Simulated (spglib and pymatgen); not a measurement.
Space group Pnnm (No. 58); a = 10.498 Å, b = 11.237 Å, c = 4.377 Å, α = 90.00°, β = 90.00°, γ = 90.00°

```tsv
atom	site	symmetry	x	y	z
Li	4g	..m	0.3609	0.2175	0.0000
Ca	4g	..m	0.0506	0.1508	0.0000
Ca	4g	..m	0.6784	0.0745	0.0000
Si	4g	..m	0.3919	0.4607	0.0000
Si	4g	..m	0.0349	0.5984	0.0000
Si	4g	..m	0.2447	0.1327	0.5000
```

Q: List all atoms of the conventional cell.

A: 24 atoms, in fractional coordinates:

```json
[
 {"atom": "Li", "x": "0.1391", "y": "0.7175", "z": "0.5000"},
 {"atom": "Li", "x": "0.3609", "y": "0.2175", "z": "0.0000"},
 {"atom": "Li", "x": "0.6391", "y": "0.7825", "z": "0.0000"},
 {"atom": "Li", "x": "0.8609", "y": "0.2825", "z": "0.5000"},
 {"atom": "Ca", "x": "0.0506", "y": "0.1508", "z": "0.0000"},
 {"atom": "Ca", "x": "0.4494", "y": "0.6508", "z": "0.5000"},
 {"atom": "Ca", "x": "0.5506", "y": "0.3492", "z": "0.5000"},
 {"atom": "Ca", "x": "0.9494", "y": "0.8492", "z": "0.0000"},
 {"atom": "Ca", "x": "0.1784", "y": "0.4255", "z": "0.5000"},
 {"atom": "Ca", "x": "0.3216", "y": "0.9255", "z": "0.0000"},
 {"atom": "Ca", "x": "0.6784", "y": "0.0745", "z": "0.0000"},
 {"atom": "Ca", "x": "0.8216", "y": "0.5745", "z": "0.5000"},
 {"atom": "Si", "x": "0.1081", "y": "0.9607", "z": "0.5000"},
 {"atom": "Si", "x": "0.3919", "y": "0.4607", "z": "0.0000"},
 {"atom": "Si", "x": "0.6081", "y": "0.5393", "z": "0.0000"},
 {"atom": "Si", "x": "0.8919", "y": "0.0393", "z": "0.5000"},
 {"atom": "Si", "x": "0.0349", "y": "0.5984", "z": "0.0000"},
 {"atom": "Si", "x": "0.4651", "y": "0.0984", "z": "0.5000"},
 {"atom": "Si", "x": "0.5349", "y": "0.9016", "z": "0.5000"},
 {"atom": "Si", "x": "0.9651", "y": "0.4016", "z": "0.0000"},
 {"atom": "Si", "x": "0.2447", "y": "0.1327", "z": "0.5000"},
 {"atom": "Si", "x": "0.2553", "y": "0.6327", "z": "0.0000"},
 {"atom": "Si", "x": "0.7447", "y": "0.3673", "z": "0.0000"},
 {"atom": "Si", "x": "0.7553", "y": "0.8673", "z": "0.5000"}
]
```

Coordinates from mp-20150 of the Materials Project (computed, not measured). By spglib and pymatgen, symprec 0.01 Å.
